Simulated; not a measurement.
Input (B3LYP-D3(BJ)/def2-TZVP):

Input for the program:
```yaml
crystal:
  periodic: [false, false, false]
  atoms:
    - {symbol: N, position_ang: [0.00000000, 0.00000000, 0.00000000]}
    - {symbol: O, position_ang: [0.00000000, 0.00000000, 1.11537460]}
    - {symbol: O, position_ang: [-0.00000000, -0.00000000, -1.11537460]}
basis:
  gaussian:
    orbitals: def2-TZVP
hamiltonian:
  xc: b3lyp
  dispersion: d3bj
total_charge: 1
phonons: {temperatures: {t_min: 298.15, t_max: 298.15, t_step: 100}}
```

Output:

```
Functional definition: B3LYP
integrals: 0.01 GiB planned
457 factors; their error is unknown
mean field: 0.19 GiB planned
mean field evaluation 1: about -5569.1142 eV, gradient 5.5e1 eV
mean field evaluation 2: about -5565.3433 eV, gradient 7.4e1 eV
mean field evaluation 4: about -5573.0963 eV, gradient 8.2e-1 eV
mean field evaluation 8: about -5573.1242 eV, gradient 1.6e-3 eV
mean field -5573.12419670 eV, -204.8085366293 hartree, gradient 3.2e-5 eV, S^2 0.000000; 0 other end points of the search recorded, 0 dependent functions left out
the calculation of the forces begins
reference -5573.12431445 eV, -204.8085409567 hartree; 11, 11 occupied and 82, 82 virtual orbitals, 457 factors
these checks for a lower state are left out or cut short: stability, starts, cluster_reference, orbital_swaps, neighbouring_geometries, increment
integrals: 0.01 GiB planned
457 factors; their error is unknown
mean field: 0.19 GiB planned
mean field evaluation 16: about -5573.0972 eV, gradient 5.1e-1 eV
mean field -5573.12414848 eV, -204.8085348572 hartree, gradient 1.8e-6 eV, S^2 0.000000; 0 other end points of the search recorded, 0 dependent functions left out
the calculation of the forces begins
reference -5573.12426623 eV, -204.8085391846 hartree; 11, 11 occupied and 82, 82 virtual orbitals, 457 factors
these checks for a lower state are left out or cut short: stability, starts, cluster_reference, orbital_swaps, neighbouring_geometries, increment
integrals: 0.01 GiB planned
457 factors; their error is unknown
mean field: 0.19 GiB planned
mean field -5573.12414848 eV, -204.8085348572 hartree, gradient 1.8e-6 eV, S^2 0.000000; 0 other end points of the search recorded, 0 dependent functions left out
the calculation of the forces begins
reference -5573.12426623 eV, -204.8085391846 hartree; 11, 11 occupied and 82, 82 virtual orbitals, 457 factors
these checks for a lower state are left out or cut short: stability, starts, cluster_reference, orbital_swaps, neighbouring_geometries, increment
integrals: 0.01 GiB planned
457 factors; their error is unknown
mean field: 0.19 GiB planned
mean field evaluation 32: about -5573.0972 eV, gradient 5.1e-1 eV
mean field -5573.12414848 eV, -204.8085348572 hartree, gradient 1.8e-6 eV, S^2 0.000000; 0 other end points of the search recorded, 0 dependent functions left out
the calculation of the forces begins
reference -5573.12426623 eV, -204.8085391846 hartree; 11, 11 occupied and 82, 82 virtual orbitals, 457 factors
these checks for a lower state are left out or cut short: stability, starts, cluster_reference, orbital_swaps, neighbouring_geometries, increment
integrals: 0.01 GiB planned
457 factors; their error is unknown
mean field: 0.19 GiB planned
mean field -5573.12414848 eV, -204.8085348572 hartree, gradient 1.8e-6 eV, S^2 0.000000; 0 other end points of the search recorded, 0 dependent functions left out
the calculation of the forces begins
reference -5573.12426623 eV, -204.8085391846 hartree; 11, 11 occupied and 82, 82 virtual orbitals, 457 factors
these checks for a lower state are left out or cut short: stability, starts, cluster_reference, orbital_swaps, neighbouring_geometries, increment
integrals: 0.01 GiB planned
457 factors; their error is unknown
mean field: 0.19 GiB planned
mean field -5573.12352724 eV, -204.8085120274 hartree, gradient 1.4e-6 eV, S^2 0.000000; 0 other end points of the search recorded, 0 dependent functions left out
the calculation of the forces begins
reference -5573.12364500 eV, -204.8085163547 hartree; 11, 11 occupied and 82, 82 virtual orbitals, 457 factors
these checks for a lower state are left out or cut short: stability, starts, cluster_reference, orbital_swaps, neighbouring_geometries, increment
integrals: 0.01 GiB planned
457 factors; their error is unknown
mean field: 0.19 GiB planned
mean field -5573.12352724 eV, -204.8085120274 hartree, gradient 1.4e-6 eV, S^2 0.000000; 0 other end points of the search recorded, 0 dependent functions left out
the calculation of the forces begins
reference -5573.12364500 eV, -204.8085163547 hartree; 11, 11 occupied and 82, 82 virtual orbitals, 457 factors
these checks for a lower state are left out or cut short: stability, starts, cluster_reference, orbital_swaps, neighbouring_geometries, increment
integrals: 0.01 GiB planned
457 factors; their error is unknown
mean field: 0.19 GiB planned
mean field evaluation 64: about -5573.0973 eV, gradient 4.3e-1 eV
mean field -5573.12418464 eV, -204.8085361864 hartree, gradient 1.8e-6 eV, S^2 0.000000; 0 other end points of the search recorded, 0 dependent functions left out
the calculation of the forces begins
reference -5573.12430240 eV, -204.8085405137 hartree; 11, 11 occupied and 82, 82 virtual orbitals, 457 factors
these checks for a lower state are left out or cut short: stability, starts, cluster_reference, orbital_swaps, neighbouring_geometries, increment
integrals: 0.01 GiB planned
457 factors; their error is unknown
mean field: 0.19 GiB planned
mean field -5573.12418464 eV, -204.8085361864 hartree, gradient 1.8e-6 eV, S^2 0.000000; 0 other end points of the search recorded, 0 dependent functions left out
the calculation of the forces begins
reference -5573.12430240 eV, -204.8085405137 hartree; 11, 11 occupied and 82, 82 virtual orbitals, 457 factors
these checks for a lower state are left out or cut short: stability, starts, cluster_reference, orbital_swaps, neighbouring_geometries, increment
integrals: 0.01 GiB planned
457 factors; their error is unknown
mean field: 0.19 GiB planned
mean field -5573.12418464 eV, -204.8085361864 hartree, gradient 1.8e-6 eV, S^2 0.000000; 0 other end points of the search recorded, 0 dependent functions left out
the calculation of the forces begins
reference -5573.12430240 eV, -204.8085405137 hartree; 11, 11 occupied and 82, 82 virtual orbitals, 457 factors
these checks for a lower state are left out or cut short: stability, starts, cluster_reference, orbital_swaps, neighbouring_geometries, increment
integrals: 0.01 GiB planned
457 factors; their error is unknown
mean field: 0.19 GiB planned
mean field -5573.12418464 eV, -204.8085361864 hartree, gradient 1.8e-6 eV, S^2 0.000000; 0 other end points of the search recorded, 0 dependent functions left out
the calculation of the forces begins
reference -5573.12430240 eV, -204.8085405137 hartree; 11, 11 occupied and 82, 82 virtual orbitals, 457 factors
these checks for a lower state are left out or cut short: stability, starts, cluster_reference, orbital_swaps, neighbouring_geometries, increment
integrals: 0.01 GiB planned
457 factors; their error is unknown
mean field: 0.19 GiB planned
mean field evaluation 96: about -5573.0969 eV, gradient 5.6e-1 eV
mean field -5573.12384189 eV, -204.8085235903 hartree, gradient 1.4e-6 eV, S^2 0.000000; 0 other end points of the search recorded, 0 dependent functions left out
the calculation of the forces begins
reference -5573.12395970 eV, -204.8085279200 hartree; 11, 11 occupied and 82, 82 virtual orbitals, 457 factors
these checks for a lower state are left out or cut short: stability, starts, cluster_reference, orbital_swaps, neighbouring_geometries, increment
integrals: 0.01 GiB planned
457 factors; their error is unknown
mean field: 0.19 GiB planned
mean field -5573.12382915 eV, -204.8085231222 hartree, gradient 1.3e-6 eV, S^2 0.000000; 0 other end points of the search recorded, 0 dependent functions left out
the calculation of the forces begins
reference -5573.12394684 eV, -204.8085274472 hartree; 11, 11 occupied and 82, 82 virtual orbitals, 457 factors
Total energy: -5573.16568079 eV, -204.8100611415 hartree
Atom 0 at     0.000000     0.000000     0.000000 Å, force     0.000000    -0.000000     0.000000 eV/Å
Atom 1 at     0.000000     0.000000     1.115375 Å, force    -0.000000     0.000000    -0.000594 eV/Å
Atom 2 at    -0.000000    -0.000000    -1.115375 Å, force    -0.000000     0.000000     0.000594 eV/Å
Dipole moment:     0.000000    -0.000000     0.000000 e Å
Vibrations: 656.29 656.29 1452.08 2445.35 cm⁻¹, zero-point energy 0.322980 eV
```

It need not be the lowest isomer of its formula.
